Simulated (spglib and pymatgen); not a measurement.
Simulated powder pattern, Fe Kα, λ = 1.93735 Å (kinematic, ideal powder, no thermal factors, no anomalous dispersion; the 14 strongest lines at most, above 1 %, up to 2θ = 90°):

| 2θ (°) | I/Imax (%) |
|---|---|
| 22.91 | 47 |
| 25.65 | 6.7 |
| 26.95 | 13 |
| 37.54 | 100 |
| 38.48 | 48 |
| 46.81 | 46 |
| 52.70 | 46 |
| 55.55 | 75 |
| 67.12 | 18 |
| 68.98 | 30 |
| 74.35 | 6.1 |
| 80.11 | 46 |
| 82.44 | 20 |
| 89.72 | 8.6 |

### Question
To which candidate does the pattern belong?
A. Cs2KMnF6, Fm-3m (No. 225), a = b = c = 9.2179 Å, α = β = γ = 90.00°
B. K2RbMn2F7, I4/mmm (No. 139), a = b = 4.2835 Å, c = 21.9953 Å, α = β = γ = 90.00°
C. Cs2KMnF6, I4/mmm (No. 139), a = b = 6.4221 Å, c = 9.5058 Å, α = β = γ = 90.00°
D. K2NaMnF6, I4/mmm (No. 139), a = b = 5.8798 Å, c = 8.7294 Å, α = β = γ = 90.00°

### Answer
D, K2NaMnF6, I4/mmm (No. 139), a = b = 5.8798 Å, c = 8.7294 Å, α = β = γ = 90.00°

Other candidates: Cs2KMnF6, DFT-relaxed, Materials Project mp-561461; Cs2KMnF6, DFT-relaxed, Materials Project mp-560861; K2RbMn2F7, DFT-relaxed, Materials Project mp-558227.

The structure is the DFT-relaxed one (GGA, GGA+U or r2SCAN) of Materials Project entry mp-1079339. (spglib and pymatgen; tolerance 0.01 Å.)
